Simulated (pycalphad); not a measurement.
Source of the numbers: pycalphad with the COST 507 light-alloy database (1999); pressure 1 atm. The data set is of 1999 and partly superseded. Kinetics are ignored, which matters at the lower temperatures.

Molar enthalpy of Fe-1.93Mn (at.%) in equilibrium (SER reference):

```csv
T (K),H (kJ/mol),phases
2050,83.50,LIQUID
1950,78.90,LIQUID
1900,76.60,LIQUID
1850,74.29,LIQUID
1750,56.24,BCC_A2
1700,53.12,FCC_A1
1650,51.20,FCC_A1
1550,47.44,FCC_A1
1450,43.76,FCC_A1
1350,40.17,FCC_A1
1250,36.66,FCC_A1
1150,33.25,FCC_A1
1050,28.14,BCC_A2 + FCC_A1
950,22.73,BCC_A2
850,18.06,BCC_A2
750,14.04,BCC_A2
650,10.48,BCC_A2
550,7.25,BCC_A2
```

Cooling from 1850 K to 1750 K, across the freezing range, releases 18.1 kJ/mol, or 323 J/g. The slope is 46 J/(mol K) in the liquid and 62 J/(mol K) just below the solidus, where it includes any heat of precipitation. Liquidus 1801 K, solidus 1798 K. Changes were sought between steps of 50 K, so a narrower field can be missed.

FCC_A1 is fcc; BCC_A2 is bcc.
